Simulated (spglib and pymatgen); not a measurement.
**B2W in P6₃/mmc**

Space group P6₃/mmc (No. 194); a = b = 3.0151 Å, c = 13.9567 Å, α = β = 90.00°, γ = 120.00°

```
atom  site  symmetry       x       y       z
----  ----  --------  ------  ------  ------
B       4f       3m.  0.6667  0.3333  0.0233
B       2b      -6m2  0.0000  0.0000  0.2500
B       2d      -6m2  0.6667  0.3333  0.2500
W       4f       3m.  0.3333  0.6667  0.1356
```

Describe the stacking of atomic layers parallel to (001) and the surface mesh of an ideal cut.

Surface mesh 3.015 Å × 3.015 Å, angle 120.0°, area 7.87 Å². The stacking repeats (up to a lateral shift) every 13.957 Å. Layers (atoms within 0.1 Å grouped), per mesh:

```tsv
layer	height (Å)	atoms	gap to next (Å)
1	0.00	W	1.57
2	1.57	B	0.65
3	2.22	B	1.57
4	3.78	W	1.60
5	5.38	B2	1.60
6	6.98	W	1.57
7	8.55	B	0.65
8	9.20	B	1.57
9	10.76	W	1.60
10	12.36	B2	1.60
```

The structure is the DFT-relaxed one (GGA, GGA+U or r2SCAN) of Materials Project entry mp-569803. Analysis: spglib and pymatgen, 0.01 Å.
